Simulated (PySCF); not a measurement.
CH6O3Si2, SMILES O=C[SiH2][SiH](O)O. Atoms are numbered in the order given.

```xyz
12

O      1.7705     0.5550    -1.2535
C      2.0581     0.0087    -0.2050
Si     0.7482    -1.0199     0.8116
Si    -1.2724    -0.0587     0.1041
O     -1.0388     0.2413    -1.5102
O     -1.4051     1.3109     1.0493
H      3.1142     0.0941     0.1715
H      1.1126    -0.9655     2.2569
H      0.9207    -2.4252     0.3305
H     -2.4981    -0.8939     0.2069
H     -0.1163     0.4867    -1.7184
H     -2.1554     1.8944     0.8781
```
Charge 0, spin multiplicity 1.

Coordinates come from a B3LYP-D3(BJ)/def2-SVP optimisation. This is a generated structure with no PubChem entry under its InChIKey; it may be hypothetical. One conformer was computed; it need not be the lowest.

Level of theory: M06-2X/def2-TZVP in PySCF.

ESP charges are fitted to the potential on shells at 1.4 to 2.0 van der Waals radii. Atomic charges (e):

```csv
atom,Mulliken,Löwdin,IAO,ESP fit,meta-Löwdin
O1,-0.31,0.08,-0.38,-0.46,-0.38
C2,0.05,-0.38,0.04,0.42,0.10
Si3,?,0.23,0.35,-0.09,0.27
Si4,?,-0.05,1.14,0.81,1.03
O5,-0.55,-0.13,-0.83,-0.72,-0.77
O6,-0.56,-0.14,-0.82,-0.74,-0.77
H7,?,0.11,0.11,0.02,0.08
H8,0.00,-0.02,-0.10,0.00,-0.07
H9,0.01,-0.01,-0.10,-0.02,-0.07
H10,-0.04,-0.04,-0.16,-0.12,-0.13
H11,?,0.18,0.37,0.45,0.36
H12,?,0.18,0.37,0.45,0.35
```

Question: Fill in the missing entries. (The exact figures need the calculation; the answer reports its results.)

Answer: 
- Si3, Mulliken: 0.07
- Si4, Mulliken: 0.51
- H7, Mulliken: 0.12
- H11, Mulliken: 0.37
- H12, Mulliken: 0.33

Computed Mayer and Wiberg (Löwdin basis) orders of the bonds:
| bond | Mayer | Wiberg |
|---|---|---|
| O1–C2 | 1.91 | 2.76 |
| C2–Si3 | 0.89 | 1.09 |
| Si3–Si4 | 0.92 | 1.01 |
| Si4–O5 | 1.21 | 1.70 |
| Si4–O6 | 1.16 | 1.66 |
| C2–H7 | 0.91 | 0.90 |
| Si3–H8 | 0.95 | 0.93 |
| Si3–H9 | 0.95 | 0.92 |
| Si4–H10 | 0.95 | 0.92 |
| O5–H11 | 0.82 | 0.97 |
| O6–H12 | 0.87 | 1.02 |
